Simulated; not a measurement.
DFT, PBE, plane waves, the program's default PAW files, spin-polarised: Fe(100) slab of 4 layers, 1x1, S adatom, atoms displaced (Fe4S), unrelaxed, 5 atoms, spin-polarised from a ferromagnetic start (3 μB on Fe). Basis and mesh were picked for this test and aren't claimed converged.

```json
{
  "cell": "2.87, 2.87, 15.90 Å; 90, 90, 90°",
  "distance_to_the_nearest_atom": "2.01 to 2.45 Å",
  "task": "single point",
  "k mesh": "8×8×1",
  "hamiltonian.xc": "pbe",
  "kind_of_files": "paw",
  "scf.occupations.method": "fermi_dirac",
  "scf.occupations.width": "0.2 eV",
  "output.forces": "true",
  "magnetization.spin_polarized": "true",
  "binding of workers (--pin)": "off",
  "k-point pools (--kpoint-pools)": "1",
  "memory maximum (--max-ram)": "8GiB",
  "accuracy": "medium (default)",
  "basis.precision": "auto (default)",
  "basis.xc_grid": "2 (default)",
  "scf.eigensolver.kind": "auto (default)",
  "scf.convergence.dr2_threshold": "1e-07 (default)",
  "scf.lower_state_search": "light (default)",
  "k-points after symmetry (for each spin)": "34",
  "bands_at_the_start": "52",
  "electrons": "70",
  "plane waves at Γ": "2545",
  "cutoff (eV)": "420",
  "FFT grid": "20×20×108",
  "symmetry_operations": "1"
}
```

One run each.

All on 4 threads. Base settings, kept where nothing else is said: scf.mixing.algorithm = auto (default), scf.mixing.preconditioner = auto (default), scf.algorithm = auto (default) (scf.mixing.beta, scf.mixing.ndim, scf.mixing.q_tf, scf.mixing.beta_mag not set). The settings tried:
- scf.mixing.algorithm = anderson
- scf.mixing.preconditioner = kerker_dos
- the base settings
- scf.mixing.preconditioner = kerker
- scf.mixing.algorithm = broyden, scf.mixing.preconditioner = none
- scf.mixing.ndim = 4
- scf.mixing.preconditioner = ldos
- scf.mixing.algorithm = anderson, scf.mixing.ndim = 4
- scf.mixing.algorithm = broyden, scf.mixing.beta_mag = 2
- scf.mixing.algorithm = broyden, scf.mixing.preconditioner = kerker
- scf.mixing.algorithm = anderson, scf.mixing.ndim = 16
- scf.mixing.algorithm = msr1
- scf.mixing.algorithm = anderson, scf.mixing.ndim = 1
- scf.mixing.algorithm = broyden, scf.mixing.preconditioner = kerker, scf.mixing.q_tf = 0.5 1/Å
- scf.algorithm = direct_min
- scf.mixing.algorithm = broyden, scf.mixing.preconditioner = kerker, scf.mixing.q_tf = 1.5 1/Å
- scf.mixing.preconditioner = local_kerker
- scf.mixing.algorithm = broyden, scf.mixing.beta = 0.1
- scf.mixing.algorithm = broyden, scf.mixing.beta = 0.3
- scf.mixing.preconditioner = none
- scf.mixing.ndim = 16
- scf.mixing.algorithm = broyden, scf.mixing.beta = 0.7
- scf.mixing.algorithm = broyden, scf.mixing.beta = 1
- scf.mixing.algorithm = broyden, scf.mixing.beta_mag = 0.3
- scf.mixing.algorithm = broyden

Q: Name the extremes by SCF iterations: fewest, most, and any that don't converge.

A: Fewest SCF iterations, with those close behind: scf.algorithm = direct_min (12); the base settings (13); scf.mixing.algorithm = msr1 (13); scf.mixing.preconditioner = ldos (13); scf.mixing.algorithm = broyden, scf.mixing.beta = 0.7 (13); scf.mixing.ndim = 16 (13); scf.mixing.algorithm = broyden, scf.mixing.beta = 1 (14); scf.mixing.ndim = 4 (15); scf.mixing.algorithm = broyden, scf.mixing.beta_mag = 0.3 (15). Most among those that reach the base run's result: scf.mixing.algorithm = broyden, scf.mixing.preconditioner = kerker (41); scf.mixing.preconditioner = kerker (41); scf.mixing.preconditioner = kerker_dos (37). All converged. In the base run the program took: scf.mixing.algorithm MSR1, scf.mixing.preconditioner LDOS, scf.eigensolver.kind band_cg, --slots 4.

```csv
setting,SCF iterations,applications of H to a band,end
scf.algorithm = direct_min,12,405212,converged
the base settings,13,97659,converged
scf.mixing.algorithm = msr1,13,97659,converged
scf.mixing.preconditioner = ldos,13,97659,converged
"scf.mixing.algorithm = broyden, scf.mixing.beta = 0.7",13,100816,"converged, no check of stability"
scf.mixing.ndim = 16,13,97439,converged
"scf.mixing.algorithm = broyden, scf.mixing.beta = 1",14,111184,"converged, no check of stability"
scf.mixing.ndim = 4,15,108387,converged
"scf.mixing.algorithm = broyden, scf.mixing.beta_mag = 0.3",15,100347,"converged, no check of stability"
scf.mixing.algorithm = broyden,16,110460,"converged, no check of stability"
scf.mixing.algorithm = anderson,16,110947,"converged, no check of stability"
"scf.mixing.algorithm = broyden, scf.mixing.beta = 0.3",16,110460,"converged, no check of stability"
"scf.mixing.algorithm = anderson, scf.mixing.ndim = 4",16,106922,"converged, no check of stability"
"scf.mixing.algorithm = anderson, scf.mixing.ndim = 16",16,110582,"converged, no check of stability"
scf.mixing.preconditioner = local_kerker,17,100956,converged
"scf.mixing.algorithm = broyden, scf.mixing.beta_mag = 2",19,139535,"converged, no check of stability"
"scf.mixing.algorithm = broyden, scf.mixing.preconditioner = none",20,136119,"converged, no check of stability"
"scf.mixing.algorithm = broyden, scf.mixing.preconditioner = kerker, scf.mixing.q_tf = 0.5 1/Å",20,132470,"converged, no check of stability"
scf.mixing.preconditioner = none,23,135948,converged
"scf.mixing.algorithm = broyden, scf.mixing.beta = 0.1",24,147049,"converged, no check of stability"
"scf.mixing.algorithm = broyden, scf.mixing.preconditioner = kerker, scf.mixing.q_tf = 1.5 1/Å",29,165232,"converged, no check of stability"
"scf.mixing.algorithm = anderson, scf.mixing.ndim = 1",36,165760,"converged, no check of stability"
scf.mixing.preconditioner = kerker_dos,37,205691,converged
scf.mixing.preconditioner = kerker,41,249544,converged
"scf.mixing.algorithm = broyden, scf.mixing.preconditioner = kerker",41,217118,"converged, no check of stability"
```

An iteration's cost differs between solvers, so these counts don't give the time.

Keys are those of the program.
